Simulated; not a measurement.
Worked sum: formation energy of InSb (Imm2) from the elements

Consider the formation energy of InSb (Imm2) from the elements. Reaction: Sb (R-3m) + In (I4/mmm) → InSb (Imm2). The sign is products less reactants. The value is per atom of the solid.

InSb (Imm2), 4 atoms in the cell, strained: lattice held at the given values; this is a structure built by hand that this text hasn't matched to a measured one. Conventional cell: a = 4.2108 Å, b = 4.9845 Å, c = 5.9550 Å, α = β = γ = 90.00°.

Setting: static, neutral cells (PAW) whose structures rest at the PBE+D3(BJ) level. The program runs with its default PAW set. Other levels take these structures. The lattices are those relaxed with PBE+D3(BJ) or held as stated, so at other levels the solids can be strained. A dispersion term (D3(BJ), or D4 for r2SCAN) was computed beside these levels and is taken off wherever the name lacks it. The PAW files were made for PBE and serve at the other functionals too. Space groups of crystals are read within 0.01 Å. The runs are scalar-relativistic, without spin-orbit coupling.

Total energies of the cells in eV, at zero smearing width. They compare only within one column; the weights balance every element.

```tsv
cell	atoms	weight	r2SCAN
InSb (Imm2)	4	+1	-24222.24937
Sb (R-3m)	2	−1	-12998.22837
In (I4/mmm)	1	−2	-5611.81799
```

r2SCAN: (-24222.24937) − (-12998.22837) − 2 × (-5611.81799) = -0.385 eV; dividing by 4 atoms gives -0.10 eV/atom.

What follows from the r2SCAN value: A formula unit of InSb has 2 atoms, so it forms with -0.0963 × 2 = -0.193 eV, or -18.6 kJ/mol at 96.485 kJ/mol per eV.
